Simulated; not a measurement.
Output of an unnamed-code run (abridged):

```
WARN dft: RAYON_NUM_THREADS=1 ignored (pool sized by the plan → 1); use --threads N
Pseudopotentials: kind: paw
Pseudopotential: K, paw, valence charge 9
Pseudopotential: Pd, paw, valence charge 18
Pseudopotential: F, paw, valence charge 7
Crystal: 7 atoms, lattice volume = 117.537 Å³
Basis set: ecut = 420.4159175005146 eV, 2281 PW (Γ), exchange–correlation on 80×80×60 points (8 copies of the dense FFT grid, shifted against one another)
Bands: 39, of which v1, the nominal top of the filled ones, is band 32 counted from 1 (31 counted from 0)
Symmetry: 2 space group operations
Space group: Cm (ITA 8), of the structure as read, at distance tolerance 4.9e-5 Å
k-points: 48 of 150 (time reversal used)
PAW frozen core: K, regenerated for the run's functional, and the local potential with it
PAW frozen core: Pd, regenerated for the run's functional, and the local potential with it
PAW frozen core: F, regenerated for the run's functional, and the local potential with it
Initial density: superposition of atomic densities (neutral atoms: chi_scale 0, normalization atom), corrected by the library's trained network
Initial wavefunctions: pseudopotential atomic-orbital guess
Eigensolver: davidson
Functional: x = pbesol(κ = 0.804, μ = 0.12345679012345678), c = pbesol(β = 0.046)
SCF iter   1: F=—  HF=-13144.382306 eV  |F-HF|=—  |Δ(HF+E_count)|=         —  Δρ=1.17e-2  dr2=8.94e-2  ethr=1.77e-3  ⟨swp⟩=7.2  Hψ=8094  notcnv=0
all-band conjugate gradients solve this SCF's bands
preconditioner: auto → Resta (q_TF=auto, 2.465 Å⁻¹)
SCF iter   2: F=—  HF=-13144.358278 eV  |F-HF|=—  |Δ(HF+E_count)|=   2.40e-2  Δρ=2.87e-3  dr2=5.36e-3  ethr=1.40e-4  ⟨swp⟩=2.0  Hψ=3732  notcnv=0  defer=108
SCF iter   3: F=—  HF=-13144.357481 eV  |F-HF|=—  |Δ(HF+E_count)|=   7.97e-4  Δρ=1.33e-3  dr2=1.04e-3  ethr=8.38e-6  ⟨swp⟩=2.0  Hψ=2724  notcnv=0  defer=108
SCF iter   4: F=—  HF=-13144.357467 eV  |F-HF|=—  |Δ(HF+E_count)|=   1.37e-5  Δρ=6.09e-4  dr2=2.75e-4  ethr=1.62e-6  ⟨swp⟩=2.0  Hψ=1958  notcnv=0  defer=108
SCF iter   5: F=—  HF=-13144.357481 eV  |F-HF|=—  |Δ(HF+E_count)|=   1.37e-5  Δρ=1.34e-4  dr2=1.83e-5  ethr=4.29e-7  ⟨swp⟩=3.0  Hψ=3252  notcnv=0  defer=108
SCF iter   6: F=—  HF=-13144.357544 eV  |F-HF|=—  |Δ(HF+E_count)|=   6.33e-5  Δρ=2.42e-5  dr2=8.86e-7  ethr=2.86e-8  ⟨swp⟩=2.0  Hψ=2754  notcnv=0  defer=108
SCF iter   7: F=-13144.357545 eV  HF=-13144.357545 eV  |F-HF|=8.95e-9  |Δ(HF+E_count)|=   9.48e-7  Δρ=6.75e-6  dr2=5.14e-8  ethr=1.56e-10  ⟨swp⟩=9.1  Hψ=8841  notcnv=0
SCF 1 converged in 7 iterations: F = -13144.357545 eV  dr2 = 5.14e-8
SCF converged after 7 iterations
Free energy (F): -13144.357545 eV
Harris-Foulkes:  -13144.357545 eV  (|F-HF|=8.95e-9)
Internal energy: -13144.357545 eV  (E = F + TS)
E sigma→0 (E₀):  -13144.357545 eV
Fermi energy:    5.414582 eV
--- Per-component energies (eV) ---
  E_band       = -691.442898
  E_kinetic    = 1843.176194
  E_local      = -6778.226515  (includes V_loc(G=0)·N_el)
  E_nonlocal   = 543.387844
  E_hartree    = 2646.291291
  E_xc         = -747.987961
  E_vxc        = -942.519693  (∫ρ·V_xc dr)
  E_paw        = -5982.133020  (= ΣΔE_a)
  E_vpaw       = -649.849277  (= ΣTr[D̂ρ^β])
  E_aug_tail   = 0.008410  (compensation charges beyond the density's cutoff)
  E_ewald      = -4669.561855
  E_core_change = 0.688065  (= ΣΔE_core)
  E_smearing   = -0.000000  (= −TS)
  E_closure    = -0.000000  (closes the sum)
  Σ components = -13144.357545   (vs F -13144.357545, Δ=0.00e0)
--- Forces (eV/Å), atoms counted from 1 ---
  atom   1  K     -0.06157858     0.00000000    -0.15557681
  atom   2  K      0.05324434    -0.00000000     0.04699008
  atom   3  Pd     0.00339836    -0.00000000     0.00600058
  atom   4  F      0.02389862     0.03098803     0.08710691
  atom   5  F     -0.02139360    -0.02725432    -0.03578457
  atom   6  F     -0.02139360     0.02725432    -0.03578457
  atom   7  F      0.02389862    -0.03098803     0.08710691
  max |Σ_I F_I| component: 7.42e-5 eV/Å
--- Stress (GPa, compression-positive) ---
        0.611393       0.000000      -0.167522
        0.000000       0.184211      -0.000000
       -0.167539      -0.000000       0.707527
  P = ⅓ Tr σ = 0.5010 GPa (5.010 kbar)
  The stress holds the Pulay correction. Without it, at fixed plane waves, as pw.x and ABINIT print it: P = 0.0483 GPa
--- Band table (eV; the first three rows and the last of 48) ---
  k-point 0: bands = ["-78.9466", "-45.0839", "-45.0624", "-43.9636", "-23.2742", "-23.1693", "-17.6057", "-17.3862", "-17.3077", "-17.2826", "-7.1465", "-6.9091", "-6.8324", "-6.7644", "-6.7282", "-6.6436", "-1.1280", "-0.9069", "-0.1197", [...]
  k-point 1: bands = ["-78.9466", "-45.0839", "-45.0625", "-43.9636", "-23.2644", "-23.1713", "-17.6100", "-17.3911", "-17.2978", "-17.2957", "-7.1298", "-6.9208", "-6.8469", "-6.7886", "-6.7364", "-6.6475", "-1.1283", "-0.8683", "-0.1228", [...]
  k-point 2: bands = ["-78.9466", "-45.0838", "-45.0626", "-43.9638", "-23.2416", "-23.1783", "-17.6184", "-17.3983", "-17.3218", "-17.2807", "-7.0975", "-6.9368", "-6.8737", "-6.8386", "-6.7512", "-6.6627", "-1.1302", "-0.8027", "-0.1173", [...]
  k-point 47: bands = ["-78.9466", "-45.0838", "-45.0627", "-43.9639", "-23.2142", "-23.1900", "-17.6003", "-17.4286", "-17.3366", "-17.3095", "-6.9604", "-6.8845", "-6.8816", "-6.7814", "-6.7342", "-6.6626", "-1.1778", "-0.8496", "-0.2774", [...]
```

The structure:

```xyz
7
Lattice="4.6997 -2.9486 0.0000 4.6997 2.9486 0.0000 -0.0807 0.0000 4.2408" Properties=species:S:1:pos:R:3 pbc="T T T"
K      3.2571     0.0000     1.2378
K      6.0617     0.0000     3.0530
Pd     0.0000     0.0000     0.0000
F      3.6195     1.5410     3.3006
F      5.6992    -1.5410     0.9402
F      5.6992     1.5410     0.9402
F      3.6195    -1.5410     3.3006
```

Q: Reconstruct the input of this run.

A: Other spellings and defaults could give the same log, and not every line can be read from it. The input that was run (DFT, PBEsol, plane waves, default PAW files made with PBE):

Input for the unnamed code:
```yaml
crystal:
  lattice:
    - [4.69972800, -2.94864800, 0.00000000]
    - [4.69972800, 2.94864800, 0.00000000]
    - [-0.08070200, 0.00000000, 4.24080700]
  atoms:
    - { symbol: K, position: [0.34902100, 0.34902100, 0.29189000] }
    - { symbol: K, position: [0.65108000, 0.65108000, 0.71990000] }
    - { symbol: Pd, position: [0.00000000, 0.00000000, 0.00000000] }
    - { symbol: F, position: [0.13046000, 0.65306000, 0.77830000] }
    - { symbol: F, position: [0.86954000, 0.34694000, 0.22170000] }
    - { symbol: F, position: [0.34694000, 0.86954000, 0.22170000] }
    - { symbol: F, position: [0.65306000, 0.13046000, 0.77830000] }
basis:
  ecutwfc: 30.9 Ry
kpoints:
  mp_grid: { grid: [5, 5, 6] }
hamiltonian:
  xc: pbesol
  pseudopotentials: { kind: paw }
scf:
  occupations: { method: fermi_dirac, width: 0.0015 Ry }
output:
  forces: true
  eigenvalues: true
  stress: true
```

The starting cell comes from a database of computed structures (which also holds hypothetical and non-ambient phases and stackings), without a prior relaxation at this level. Its lattice was rescaled by up to half a per cent. One atom was moved a little off its site on purpose. The unnamed code's pressure includes its estimate of the finite-basis (Pulay) stress.

The unnamed code is a program for electronic structure.
